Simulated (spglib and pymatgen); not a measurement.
# LuNiBC structure problem

A powder of LuNiBC is tetragonal.

Simulated powder pattern, Cu Kα1, λ = 1.54056 Å (kinematic, ideal powder, no thermal factors, no anomalous dispersion; the 18 strongest lines at most, above 1 %, up to 2θ = 90°):

```json
[
 {"2θ (°)": "28.09", "I/Imax (%)": "100"},
 {"2θ (°)": "34.95", "I/Imax (%)": "79"},
 {"2θ (°)": "35.69", "I/Imax (%)": "46"},
 {"2θ (°)": "36.27", "I/Imax (%)": "25"},
 {"2θ (°)": "38.25", "I/Imax (%)": "65"},
 {"2θ (°)": "43.72", "I/Imax (%)": "38"},
 {"2θ (°)": "51.80", "I/Imax (%)": "14"},
 {"2θ (°)": "52.24", "I/Imax (%)": "34"},
 {"2θ (°)": "55.30", "I/Imax (%)": "17"},
 {"2θ (°)": "60.35", "I/Imax (%)": "27"},
 {"2θ (°)": "61.81", "I/Imax (%)": "21"},
 {"2θ (°)": "64.40", "I/Imax (%)": "28"},
 {"2θ (°)": "64.87", "I/Imax (%)": "32"},
 {"2θ (°)": "67.58", "I/Imax (%)": "11"},
 {"2θ (°)": "77.01", "I/Imax (%)": "11"},
 {"2θ (°)": "79.54", "I/Imax (%)": "12"},
 {"2θ (°)": "87.88", "I/Imax (%)": "14"},
 {"2θ (°)": "89.42", "I/Imax (%)": "11"}
]
```

Task: Assign Miller indices and find the cell.

Result: Centring P, a = b = 3.4995 Å, c = 7.5411 Å, α = β = γ = 90.00°. Lines: 28.09° (101), 34.95° (102), 35.69° (003), 36.27° (110), 38.25° (111), 43.72° (112), 51.80° (113), 52.24° (200), 55.30° (104), 60.35° (211), 61.81° (114), 64.40° (212), 64.87° (203), 67.58° (105), 77.01° (220), 79.54° (214), 87.88° (223), 89.42° (311). The structure behind the pattern has space group P4/nmm, origin choice 1 (No. 129); the lines alone need not fix it.

Structure: Materials Project mp-6188, relaxed with DFT. (spglib and pymatgen; tolerance 0.01 Å.)
